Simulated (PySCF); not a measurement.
Gas-phase reaction: Al2O + N2O = 2 AlO + 2 N

Computed with PySCF (xtb for GFN2) and rigid-rotor harmonic-oscillator thermochemistry at 1 bar. The comparison is the NASA 1993 polynomial table, which mixes measured and estimated data. After a fit of one offset per element over all species, the range-separated, M06-2X, PBE0/def2-QZVP and CCSD(T)/def2-TZVPP enthalpies, where run, lie to one side of the table for Al2O (-34 kJ/mol): a fault of the table's entry, another state or a shared error of the levels is possible; this was not checked at source. † marks an energy on the PBE0/def2-TZVP geometry and frequencies; other levels use their own. Open shells (unrestricted): AlO (multiplicity 2), N (multiplicity 4); the rest are closed-shell singlets. GFN2 has no spin-polarisation term. B3LYP is the form with VWN-RPA correlation. The table's entry may be an old estimate for Al2O, AlO (not checked at source).

| level | ΔH°(298 K), kJ |
|---|---|
| table | 1142.8 |
| B3LYP/def2-TZVP† | (withheld) |
| BLYP/def2-TZVP† | 1183.4 |
| GFN2-xTB | (withheld) |
| M06-2X/def2-TZVP† | 1182.2 |
| PBE/def2-SVP | 1286.7 |
| PBE0/def2-QZVP† | 1175.6 |
| PBE0/def2-SVP† | (withheld) |
| PBE0/def2-TZVP | (withheld) |
| LDA/def2-TZVP† | 1414.7 |

Task: Complete the blanks.

Result: 
- B3LYP/def2-TZVP†, ΔH°(298 K), kJ: 1163.5
- GFN2-xTB, ΔH°(298 K), kJ: 1753.6
- PBE0/def2-SVP†, ΔH°(298 K), kJ: 1218.6
- PBE0/def2-TZVP, ΔH°(298 K), kJ: 1179.6
